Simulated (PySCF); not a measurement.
Gas-phase reaction: HfCl4.H2O + 2 ClO ⇌ HfCl4 + O + 2 HOCl

Method: PySCF energies plus ideal-gas RRHO corrections (1 bar). † marks an energy on the PBE0/def2-TZVP geometry and frequencies. Open shells (unrestricted): ClO (multiplicity 2), O (multiplicity 3); the rest are closed-shell singlets. Spin-orbit splitting is ignored; it lowers the true energy and changes the entropy of ClO, O. B3LYP is the form with VWN-RPA correlation. Hf: scalar-relativistic def2 core potential, no spin-orbit coupling. Adducts (HfCl4.H2O) have no counterpoise correction, and HF, PBE, BLYP, B3LYP and PBE0 lack dispersion. HfCl4.H2O: computed as isolated molecules; such fragments, hydroxides, amides, oligomers or adducts are transient or little studied in the gas.

r2SCAN/def2-TZVP† gives ΔH°(298 K) = 233 kJ.

### Question
What do LDA/def2-TZVP†, BLYP/def2-TZVP†, B3LYP/def2-TZVP† give?

### Answer
LDA/def2-TZVP†: 309 kJ; BLYP/def2-TZVP†: 224 kJ; B3LYP/def2-TZVP†: 202 kJ. For scale, ΔH°(298 K) is 233 kJ at this level, 204 kJ at ωB97M-V/def2-TZVP†, and runs from 196 to 309 kJ over the 12 levels computed.
